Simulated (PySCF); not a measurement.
Gas-phase reaction: 4 SnBr₂ + 4 HBr ⇌ 3 SnBr₄ + SnH₄

Method: PySCF energies plus ideal-gas RRHO corrections (1 bar). † marks an energy on the PBE0/def2-TZVP geometry and frequencies; other levels use their own. All species are closed-shell singlets. B3LYP is the form with VWN-RPA correlation. Sn: scalar-relativistic def2 core potential, no spin-orbit coupling. Br: all electrons, no relativistic terms. The harmonic model lacks anharmonicity and excited electronic states, which grow with temperature; levels with a mode under 35 cm⁻¹ are left out. Soft modes under 120 cm⁻¹ make the harmonic entropy rough for SnBr₂, SnBr₄.

```
level               ΔE electronic, kJ  ΔH°(298 K), kJ  ΔS°(298 K), J/K  ΔG°(1400 K), kJ
------------------  -----------------  --------------  ---------------  ---------------
B3LYP/def2-TZVP†                  -59             -49             -638              804
BLYP/def2-TZVP†                    20              30             -638              884
M06-2X/def2-TZVP†                -246            -235             -638              618
PBE/def2-SVP                     -104             -95             -630              746
PBE/def2-TZVP†                   -106             -95             -638              758
PBE0/def2-QZVP†                  -178            -168             -638              686
PBE0/def2-TZVP                   -179            -169             -638              685
LDA/def2-TZVP†                   -231            -221             -638              633
ωB97X-V/def2-TZVP†               -254            -244             -638              610
```
ΔH° is lowest at ωB97X-V/def2-TZVP† and highest at BLYP/def2-TZVP†. No reference value is set beside these.
